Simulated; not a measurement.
# The gap of Rb2HfI3Cl3 (vacancy-ordered double perovskite-derived) (R3m): a ladder of methods and an error budget

Wanted: the gap of Rb2HfI3Cl3 (vacancy-ordered double perovskite-derived) (R3m) by functionals, hybrids and G0W0, carried to the basis limit, with what remains uncertain.

Main program and level: unnamed code; density functionals, hybrids, G0W0, plane waves, PAW.

Most raw output is cut from this account.

## 1. The starting structure

It takes space group R3m (No. 160, trigonal). Conventional cell: a = 8.153 Å, b = 8.153 Å, c = 19.971 Å, α = 90.00°, β = 90.00°, γ = 120.00°. Nearest to Rb lie 6 Cl at 4.08 Å and 6 I at 4.08 Å. Nearest to Rb lie 6 I at 4.08 Å and 6 Cl at 4.08 Å. Nearest to Hf lie 3 I at 2.72 Å and 3 Cl at 2.72 Å. Nearest to Cl lie 1 Hf at 2.72 Å and 4 Rb at 4.08 Å. Nearest to I lie 1 Hf at 2.72 Å and 4 Rb at 4.08 Å. It derives from Rb2HfCl6. Farther neighbours and most contacts between anions are not listed.

The start is a generated structure, not a measured one. Spin-orbit coupling is left out unless a step names it.

## 2. Relaxing the structure

Gaps follow bond lengths, so the structure is brought to rest first.

This step: DFT, PBEsol-D3(BJ), plane waves, PAW; PAW set soft_1.

input.yaml reads:

```yaml
crystal:
  lattice:
    - [4.0765399477, 2.3535914362, 6.6569618587]
    - [-4.0765399477, 2.3535914362, 6.6569618587]
    - [0.0, -4.7071828724, 6.6569618587]
  atoms:
    - { symbol: Rb, position: [0.25, 0.25, 0.25] }
    - { symbol: Rb, position: [0.75, 0.75, 0.75] }
    - { symbol: Hf, position: [1.0, 0.0, 0.0] }
    - { symbol: Cl, position: [0.2358490566, 0.7641509434, 0.2358490566] }
    - { symbol: Cl, position: [0.2358490566, 0.2358490566, 0.7641509434] }
    - { symbol: I, position: [0.7641509434, 0.7641509434, 0.2358490566] }
    - { symbol: I, position: [0.7641509434, 0.2358490566, 0.7641509434] }
    - { symbol: Cl, position: [0.7641509434, 0.2358490566, 0.2358490566] }
    - { symbol: I, position: [0.2358490566, 0.7641509434, 0.7641509434] }
kpoints:
  mp_grid: { grid: [4, 4, 4] }
hamiltonian:
  xc: pbesol
  dispersion: d3bj
  pseudopotentials: { kind: paw, paw: { folder: soft_1 }, xc_functional: pbe }
scf:
  occupations: { method: fermi_dirac, width: 0.02 }
relax:
  f_tol: 0.01
  max_steps: 100
  cell: {}
```

On the command line:

```console
dft run input.yaml --threads 3 --pin off --max-ram 92160MiB --backend cuda --events-out ev --progress --plain --runs-dir out --devices 1 --max-vram 13GiB
```

The job ended after 30 s (1 × NVIDIA H100 80GB HBM3 (shared by 6 runs) with 3 threads of AMD EPYC 7R13 (Zen 3), shared host; peak memory 1.1 GiB).

The steps of the relaxation:

| step | energy less that of the first step (eV) | largest force component (eV/Å) | pressure (GPa) | volume (Å³) |
| --- | --- | --- | --- | --- |
| 1 | 0.0000 | 3.1451 | -2.61 | 383.22 |
| 2 | -1.0818 | 1.8180 | -2.01 | 354.00 |
| 3 | -1.3609 | 1.0745 | 1.09 | 316.95 |
| 4 | -1.5807 | 0.1141 | -0.27 | 304.71 |
| 5 | -1.5851 | 0.0815 | -0.06 | 302.72 |
| 6 | -1.5859 | 0.0363 | 0.01 | 302.06 |
| 7 | -1.5861 | 0.0096 | 0.01 | 301.96 |
| 8 | -1.5862 | 0.0101 | 0.00 | 302.04 |
| 9 | -1.5863 | 0.0025 | 0.00 | 301.91 |
| 10 | -1.5863 | 0.0008 | 0.00 | 301.85 |
| 11* | -1.5818 | 0.0013 | 0.00 | 301.85 |

Relaxation steps marked * repeat the geometry before them on a plane-wave basis chosen anew for their cell, so energy and pressure can jump there.

The run keeps the 6 symmetry operations that it works with, so distortions that break them were not tested.

| conventional cell, symmetrised | before | after | change |
| --- | --- | --- | --- |
| a (Å) | 8.153 | 7.651 | -6.2 % |
| b (Å) | 8.153 | 7.651 | -6.2 % |
| c (Å) | 19.971 | 17.862 | -10.6 % |
| volume (Å³/atom) | 42.58 | 33.54 | -21.2 % |

The atoms that moved most (Å, as changes of fractional coordinates times the final cell):

| atom | dx | dy | dz | length |
| --- | --- | --- | --- | --- |
| I6 | 0.000 | -0.159 | -0.159 | 0.225 |
| I7 | -0.138 | 0.080 | -0.159 | 0.225 |
| I9 | 0.138 | 0.080 | -0.159 | 0.225 |
| Hf3 | 0.000 | 0.000 | 0.168 | 0.168 |
| Rb1 | 0.000 | 0.000 | 0.150 | 0.150 |
| Cl4 | -0.048 | 0.028 | 0.062 | 0.083 |
| Cl5 | 0.000 | -0.055 | 0.062 | 0.083 |
| Cl8 | 0.048 | 0.028 | 0.062 | 0.083 |

Final coordinates:

```cif
data_structure
_symmetry_space_group_name_H-M 'P 1'
_symmetry_Int_Tables_number 1
_cell_length_a 7.4137
_cell_length_b 7.4137
_cell_length_c 7.4137
_cell_angle_alpha 62.131
_cell_angle_beta 62.131
_cell_angle_gamma 62.131
_cell_volume 301.85
loop_
_atom_site_label
_atom_site_type_symbol
_atom_site_fract_x
_atom_site_fract_y
_atom_site_fract_z
_atom_site_occupancy
Rb1 Rb 0.25839 0.25839 0.25839 1
Rb2 Rb 0.74851 0.74851 0.74851 1
Hf3 Hf 0.00941 0.00941 0.00941 1
Cl4 Cl 0.23512 0.77594 0.23512 1
Cl5 Cl 0.23512 0.23512 0.77594 1
I6 I 0.74323 0.74323 0.25103 1
I7 I 0.74323 0.25103 0.74323 1
Cl8 Cl 0.77594 0.23512 0.23512 1
I9 I 0.25103 0.74323 0.74323 1
```

## 3. PBEsol bands

Levels along a band path, at the cheap level, show where the edges lie and whether the meshes to come will hold them.

This step: DFT, PBEsol, plane waves, PAW; PAW set soft_1.

input.yaml reads:

```yaml
crystal:
  lattice:
    - [3.8255677327, 2.2086925603, 5.9539453586]
    - [-3.8255677327, 2.2086925603, 5.9539453586]
    - [0.0, -4.4173851206, 5.9539453586]
  atoms:
    - { symbol: Rb, position: [0.2583926389, 0.2583926389, 0.2583926389] }
    - { symbol: Rb, position: [0.748512839, 0.748512839, 0.748512839] }
    - { symbol: Hf, position: [1.0094126719, 0.0094126719, 0.0094126719] }
    - { symbol: Cl, position: [0.2351233684, 0.7759403472, 0.2351233684] }
    - { symbol: Cl, position: [0.2351233684, 0.2351233684, 0.7759403472] }
    - { symbol: I, position: [0.743234569, 0.743234569, 0.2510256282] }
    - { symbol: I, position: [0.743234569, 0.2510256282, 0.743234569] }
    - { symbol: Cl, position: [0.7759403472, 0.2351233684, 0.2351233684] }
    - { symbol: I, position: [0.2510256282, 0.743234569, 0.743234569] }
kpoints:
  mp_grid: { grid: [4, 4, 4] }
  band_path:
    path:
      - [[0.0, 0.0, 0.0], [-0.5, -0.5, -0.5], [-0.75, -0.5, -0.25]]
      - [[-0.5, -0.25, 0.25], [-0.5, 0.0, 0.0], [0.0, 0.0, 0.0], [-0.375, 0.0, 0.375]]
      - [[-0.625, -0.375, 0.0], [-0.5, -0.5, 0.0], [0.0, 0.0, 0.0]]
    npoints: 10
hamiltonian:
  xc: pbesol
  pseudopotentials: { kind: paw, paw: { folder: soft_1 }, xc_functional: pbe }
scf:
  occupations: { method: fermi_dirac, width: 0.02 }
  n_extra_bands: 7
output:
  eigenvalues: true
  forces: true
  stress: true
  write_density: true
  write_potential: true
  elf: true
  volumetric_format: npy
```

Elapsed: 7.8 s, on 1 × NVIDIA H100 80GB HBM3 (shared by 6 runs) with 3 threads; peak memory 1.1 GiB.

This step gave:

* pressure: 1.227 GPa
* filled bands: 58
* gap: 2.199 eV
* valence top at: Γ
* conduction bottom at: Γ
* least direct gap: 2.199 eV

The gap is direct, at Γ.

Electronic bands along the path, in eV, zero at the top of the highest nominally filled band:

| point | band 55 | band 56 | band 57 | band 58 | band 59 | band 60 | band 61 | band 62 |
| --- | --- | --- | --- | --- | --- | --- | --- | --- |
| Γ | -0.93 | -0.13 | 0.00 | 0.00 | 2.20 | 2.20 | 2.21 | 3.64 |
| halfway | -1.30 | -0.21 | -0.11 | -0.11 | 2.30 | 2.41 | 2.41 | 4.18 |
| T | -1.59 | -0.30 | -0.20 | -0.20 | 2.36 | 2.57 | 2.57 | 4.76 |
| halfway | -1.52 | -0.75 | -0.42 | -0.31 | 2.48 | 2.57 | 2.74 | 4.59 |
| H2 | -1.50 | -1.34 | -0.69 | -0.59 | 2.55 | 2.57 | 2.89 | 4.34 |
| jump to H0 | -1.50 | -1.34 | -0.69 | -0.59 | 2.55 | 2.57 | 2.89 | 4.34 |
| halfway | -1.09 | -0.92 | -0.89 | -0.68 | 2.50 | 2.54 | 2.72 | 4.56 |
| L | -1.02 | -0.92 | -0.92 | -0.20 | 2.41 | 2.52 | 2.53 | 4.82 |
| halfway | -0.95 | -0.61 | -0.50 | -0.11 | 2.33 | 2.38 | 2.39 | 4.17 |
| Γ | -0.93 | -0.13 | 0.00 | 0.00 | 2.20 | 2.20 | 2.21 | 3.64 |
| halfway | -1.01 | -0.87 | -0.54 | -0.30 | 2.41 | 2.45 | 2.46 | 4.37 |
| S0 | -1.29 | -1.08 | -1.01 | -0.53 | 2.38 | 2.78 | 2.80 | 4.28 |
| jump to S2 | -1.29 | -1.08 | -1.01 | -0.53 | 2.38 | 2.78 | 2.80 | 4.28 |
| halfway | -1.43 | -1.27 | -1.14 | -0.25 | 2.27 | 2.85 | 2.87 | 4.10 |
| F | -1.42 | -1.41 | -1.17 | -0.13 | 2.22 | 2.88 | 2.90 | 4.03 |
| halfway | -1.09 | -0.66 | -0.65 | -0.08 | 2.21 | 2.57 | 2.57 | 4.30 |
| Γ | -0.93 | -0.13 | 0.00 | 0.00 | 2.20 | 2.20 | 2.21 | 3.64 |

Electrostatic potential energy in the ac plane of the cell as run, not the conventional one, at fractional y = 0.235, with atoms of Rb and Cl and I within 0.2 Å of it. With pseudopotentials it is smooth inside the atoms' cores, unlike the true potential.

Ten even steps from '_' (-37 eV) to '@' (10 eV), each cell a mean:
```
@@@@@@@@@@@@@@@@@@@@@@@@@@@@@@@@@@@@%%%%%%
%%%%%%####%%@@@@@@@@@@@@%%##**##%%@@%%%%%%
%%%%**::::==##@@@@@@@@@@##--..::==##%%%%%%
@@%%**..____--%%@@@@@@@@**..::--..--##@@@@
@@@@##::______++@@@@@@@@##::--%%**..==%%@@
@@@@@@**..____--%%@@@@@@%%==..**%%--::##@@
@@@@@@@@**--::++%%@@@@@@@@%%--..--::..**@@
@@@@@@@@@@%%##%%@@@@@@@@@@@@%%==::..--##@@
@@@@@@@@@@@@@@@@@@@@@@@@@@@@@@%%##**##%%@@
@@@@@@@@@@@@@@@@@@@@@@@@@@@@@@@@@@@@@@@@@@
@@@@@@@@@@@@@@@@@@@@@@@@@@@@@@@@@@@@@@@@@@
@@@@%%%%##%%%%@@@@@@@@@@@@@@@@@@@@@@@@@@@@
@@%%##**==++##%%@@@@@@@@@@@@%%%%@@@@@@@@@@
@@%%##--____::**%%@@@@@@@@%%++--++%%@@@@@@
@@@@##::______::##%%@@@@@@##::____--##@@@@
@@@@%%++________++%%@@@@@@%%--______==%%@@
@@@@@@##==______==##@@@@@@@@**..____::##@@
@@@@@@%%##++::--**%%@@@@@@@@@@**::..::##@@
@@@@@@@@@@%%######%%@@@@@@@@@@@@##****%%@@
@@@@@@@@@@@@@@%%%%@@@@@@@@@@@@@@@@%%%%%%@@
@@@@@@@@@@@@@@@@@@@@@@@@@@@@@@@@@@@@%%%%@@
```
Columns run along a (7.4 Å; values clipped at the 3rd and 97th percentile), rows up along c (7.4 Å). Atoms in or near the plane, at fractional coordinates: Rb at (0.26, 0.26), Cl at (0.24, 0.78), I at (0.74, 0.74), Cl at (0.78, 0.24).

ELF in the ac plane of the cell as run, not the conventional one, at fractional y = 0.235, with atoms of Rb and Cl and I within 0.2 Å of it. It is the smooth field of the valence electrons, not physical close to the nuclei.

Ten even steps from '_' (0.01) to '@' (0.88), each cell a mean:
```
..==##%%##++::______::**%%%%##**--..______
::**%%@@@@@@##--____==%%%%%%######++::____
::##@@@@@@@@@@##::__==%%%%##++++####**::__
::##@@%%++##@@@@++__::##%%**----==**##++..
..++@@%%==--%%@@##::..**%%**------==####--
..::##@@%%**%%@@@@==__--%%##==------++##**
--..--%%@@@@@@@@@@**__..**%%##==----++####
==__..==##@@@@@@%%**..__::##%%##****##%%%%
==______--**##%%##==______::**%%%%%%%%%%%%
::__________::==--..________..--**##%%%%**
____..::..________________..____..::====::
__..++##%%**--________..==****==::________
__--%%@@@@@@%%++..____--##%%@@@@##++::____
__==%%@@%%%%@@@@++____==%%@@@@@@@@@@##--__
__::%%@@##::**@@%%--__::##@@@@%%%%@@@@##::
____**@@%%::::%%@@**____**@@@@**--##@@@@++
::__::##@@%%##%%@@%%..__--##@@%%==++@@@@##
--____--##@@@@@@@@##::____==%%@@%%%%@@@@%%
::______::**%%%%%%++..____..--##@@@@@@%%##
..__________::==--..________..::++####**==
....::--::____________::====--....::::::..
```
Columns run along a (7.4 Å), rows up along c (7.4 Å). Atoms in or near the plane, at fractional coordinates: Rb at (0.26, 0.26), Cl at (0.24, 0.78), I at (0.74, 0.74), Cl at (0.78, 0.24).

## 4. PBEsol+SOC

Spin-orbit coupling can split or shift the edges; a non-collinear run measures by how much.

This step: DFT, PBEsol with spin-orbit coupling, plane waves, PAW; PAW set soft_1.

input.yaml, the sections that differ from step 3:

```yaml
kpoints:
  mp_grid: { grid: [4, 4, 4] }
  band_path:
    path:
      - [0.0, 0.0, 0.0]
      - [-0.5, -0.5, -0.5]
      - [-0.75, -0.5, -0.25]
      - [-0.5, -0.25, 0.25]
      - [-0.5, 0.0, 0.0]
      - [-0.375, 0.0, 0.375]
      - [-0.625, -0.375, 0.0]
      - [-0.5, -0.5, 0.0]
    npoints: 1
hamiltonian:
  xc: pbesol
  pseudopotentials: { kind: paw_fr, paw: { folder: soft_1 }, xc_functional: pbe }
scf:
  occupations: { method: fixed }
  n_extra_bands: 14
magnetization:
  noncollinear: true
  spin_orbit: true
# crystal, output: as in step 3
```

Wall time 13 s (1 × NVIDIA H100 80GB HBM3 (shared by 6 runs) with 3 threads); peak memory 1.6 GiB.

This step gave:

- pressure: 1.223 GPa
- gap: 1.829 eV
- valence top at: Γ
- conduction bottom at: Γ
- least direct gap: 1.829 eV

The gap stands −0.37 eV against PBEsol.

## 5. HSE06

The screened hybrid is the usual rung above semilocal functionals: a quarter of exact exchange, cut off beyond a few ångström.

This step: DFT, HSE06, plane waves, PAW; PAW set soft_1.

Edit input.yaml of step 4 so:

```diff
@@ -16,3 +16,3 @@
 kpoints:
-  mp_grid: { grid: [4, 4, 4] }
+  mp_grid: { grid: [2, 2, 2] }
   band_path:
@@ -29,17 +29,8 @@
 hamiltonian:
-  xc: pbesol
-  pseudopotentials: { kind: paw_fr, paw: { folder: soft_1 }, xc_functional: pbe }
+  xc: hse06
+  pseudopotentials: { kind: paw, paw: { folder: soft_1 } }
 scf:
   occupations: { method: fixed }
-  n_extra_bands: 14
-magnetization:
-  noncollinear: true
-  spin_orbit: true
+  n_extra_bands: 7
 output:
   eigenvalues: true
-  forces: true
-  stress: true
-  write_density: true
-  write_potential: true
-  elf: true
-  volumetric_format: npy
```

The job ended after 17 s (1 × NVIDIA H100 80GB HBM3 (shared by 6 runs) with 3 threads; peak memory 1.2 GiB).

Numbers from this step:

```
gap                  : 3.239 eV
valence top at       : Γ
conduction bottom at : Γ
least direct gap     : 3.239 eV
```

The gap stands +1.04 eV against PBEsol.

## 6. G0W0, 2×2×2 mesh, 384 empty bands, screening to 68 eV, PAW set soft_1 files

G0W0 replaces the xc potential by the self-energy, built once from these orbitals. Only a window of levels is corrected, while the sums run over the empty bands that the input names. This step takes PAW set soft_1 files.

This step: G0W0 on PBEsol, plane waves, PAW; PAW set soft_1.

Edit input.yaml of step 5 so:

```diff
@@ -17,20 +17,12 @@
   mp_grid: { grid: [2, 2, 2] }
-  band_path:
-    path:
-      - [0.0, 0.0, 0.0]
-      - [-0.5, -0.5, -0.5]
-      - [-0.75, -0.5, -0.25]
-      - [-0.5, -0.25, 0.25]
-      - [-0.5, 0.0, 0.0]
-      - [-0.375, 0.0, 0.375]
-      - [-0.625, -0.375, 0.0]
-      - [-0.5, -0.5, 0.0]
-    npoints: 1
 hamiltonian:
-  xc: hse06
-  pseudopotentials: { kind: paw, paw: { folder: soft_1 } }
+  xc: pbesol
+  pseudopotentials: { kind: paw, paw: { folder: soft_1 }, xc_functional: pbe }
 scf:
   occupations: { method: fixed }
-  n_extra_bands: 7
-output:
-  eigenvalues: true
+gw:
+  n_empty_bands: 384
+  ecut_chi: 68
+  qp_bands: [v3, c3]
+  qp_kpoints: band_edges
+  screening: { model: contour_deformation }
```

Elapsed: 8 s, on 1 × NVIDIA H100 80GB HBM3 (shared by 6 runs) with 3 threads; peak memory 1.5 GiB.

This step gave:

| Item | Value |
| --- | --- |
| bands summed | 442 |
| RPA ε∞ on this mesh (eigenvalues) | 3.957, 4.709, 4.709 |
| plane waves in the screening matrix | 381 |
| G0W0 gap on the mesh | 3.916 eV |
| k of the valence top | 0, 0, 0 |
| k of the conduction bottom | 0, 0, 0 |
| starting gap on the mesh | 2.161 eV |
| least direct G0W0 gap on the computed points | 3.916 eV |

The gap on the mesh goes from 2.16 eV to 3.92 eV, a correction of +1.76 eV. Between the two edge states, bare exchange in place of the xc potential would open the gap by 8.00 eV, and correlation takes back 6.25 eV. The start differs from the 2.20 eV found before because the density comes from another mesh.

## 7. G0W0, 2×2×2 mesh, 1519 empty bands, screening to 170 eV, PAW set soft_1 files

Bands and screening cutoff are moved together, since each hides the error of the other.

Edit input.yaml of step 6 so:

```diff
@@ -23,4 +23,4 @@
 gw:
-  n_empty_bands: 384
-  ecut_chi: 68
+  n_empty_bands: 1519
+  ecut_chi: 170.0
   qp_bands: [v3, c3]
```

It took 21 s on 1 × NVIDIA H100 80GB HBM3 (shared by 6 runs) with 3 threads; peak memory 3.4 GiB; 36 s of CPU time.

Numbers from this step:

```
bands summed                                 : 1577
RPA ε∞ on this mesh (eigenvalues)            : 3.950, 4.701, 4.701
plane waves in the screening matrix          : 1507
q-points in the mesh                         : 8
G0W0 gap on the mesh                         : 4.041 eV
k of the valence top                         : 0, 0, 0
k of the conduction bottom                   : 0, 0, 0
starting gap on the mesh                     : 2.161 eV
Z at the valence top                         : 0.7731
Z at the conduction bottom                   : 0.7667
least direct G0W0 gap on the computed points : 4.041 eV
```

Against the run with 2×2×2 mesh, 384 empty bands, screening to 68 eV, PAW set soft_1 files, the gap moves by +0.13 eV.

Limits: finite bands, cutoff and mesh; no spin-orbit coupling; coarse k mesh. v1 is the top filled band, c1 the lowest empty one. Levels before and after the correction, in eV, zero at the valence-band top of each column:

|  | conduction bottom | valence top |
| --- | --- | --- |
| Kohn-Sham | 2.16 | 0.00 |
| G0W0 | 4.04 | 0.00 |

|  | level | occupation | energy (eV) |
| --- | --- | --- | --- |
| Kohn-Sham | Γ v3 | 2 | -0.124 |
| Kohn-Sham | Γ v2-v1 | 2 | 0.000 |
| Kohn-Sham | Γ c1-c2 | 0 | 2.161 |
| Kohn-Sham | Γ c3 | 0 | 2.167 |
| G0W0 | Γ v3 | 2 | -0.157 |
| G0W0 | Γ v2-v1 | 2 | 0.000 |
| G0W0 | Γ c1-c2 | 0 | 4.045 |
| G0W0 | Γ c3 | 0 | 4.041 |

The parts of the quasiparticle energy at the two band edges (eV; QP = start + Σx + Σc − Vxc):

| run | edge | start | Σx | Σc | Vxc | Z | QP |
| --- | --- | --- | --- | --- | --- | --- | --- |
| 442 bands | valence top | 5.23 | -18.19 | 1.99 | -15.48 | 0.78 | 4.51 |
| 442 bands | conduction bottom | 7.40 | -9.96 | -4.26 | -15.25 | 0.77 | 8.43 |
| 1577 bands | valence top | 5.23 | -18.19 | 1.57 | -15.48 | 0.77 | 4.09 |
| 1577 bands | conduction bottom | 7.40 | -9.96 | -4.56 | -15.25 | 0.77 | 8.13 |

## 8. The ladder

Times are wall times on 1 × NVIDIA H100 80GB HBM3 (shared by 6 runs) with 3 threads of AMD EPYC 7R13 (Zen 3), shared host, good to a factor of about two. G0W0 rows are gaps on the mesh, lowered by the amount that the mesh misses the start's edges, a rough step that assumes the same correction there.

| level | gap (eV) | least direct gap (eV) | time |
| --- | --- | --- | --- |
| PBEsol | 2.20 | 2.20 | 7.8 s |
| PBEsol+SOC | 1.83 | 1.83 | 13 s |
| HSE06 | 3.24 | 3.24 | 17 s |
| G0W0@PBEsol (384 empty bands) | 3.92 | - | 8 s |
| G0W0@PBEsol (1519 empty bands) | 4.04 | - | 21 s |

## 9. Adding up the best estimate

| term | eV | running total (eV) |
| --- | --- | --- |
| G0W0 on the mesh, top rung | 4.041 | 4.041 |
| to the limit, by a line in one over the bands through the two top rungs | +0.049 | 4.090 |
| spin-orbit change, from PBEsol | −0.371 | 3.719 |

## 10. Results

| Quantity | Value |
| --- | --- |
| PBEsol gap | 2.20 eV, direct |
| HSE06 | 3.24 eV |
| G0W0, top rung on the mesh | 4.04 eV |
| best estimate, G0W0@PBEsol with spin-orbit change | 3.72 eV |
| GW settings of the top rung | 2×2×2 mesh, 1519 empty bands, screening to 170 eV, PAW set soft_1 files |
| known limits | one-shot GW, static lattice; one k mesh, untested; coarse k mesh |

**Reading.** The best estimate for G0W0@PBEsol is 3.72 eV, direct on the mesh, against 1.83 eV at the start (both with spin-orbit coupling). The limit rests on the two highest rungs, unchecked by another pair. Among the functionals HSE06 comes nearest: −0.85 eV from the estimate without its spin-orbit term (4.09 eV). All runs took 97 s, 30 % of it in G0W0. The 2×2×2 mesh is coarse for this cell (its supercell is 15 Å along the shortest edge). The RPA ε∞ on it, from the PBEsol start, is 3.95 and 4.70; such meshes misread the long-range screening, most where the gap is narrow.

[Paths, hosts, dates, memory and timing lines, banners, echoed tables and standing remarks are left out of the program output.]

[Logs are printed without paths, hosts, clocks, repeated set-up lines and the standing remarks that a program may print on its own settings, such as how far it seeks lower states.]

[Runs of the session that timed out or met a known fault of the program may be left out.]

[Cells called generated may have been cut or substituted from an entry of the Crystallography Open Database or the Materials Project.]

[Hosts, paths, dates, database ids (printed as entryN), source tags and the programs' standing remarks are cut or masked in the printed files.]
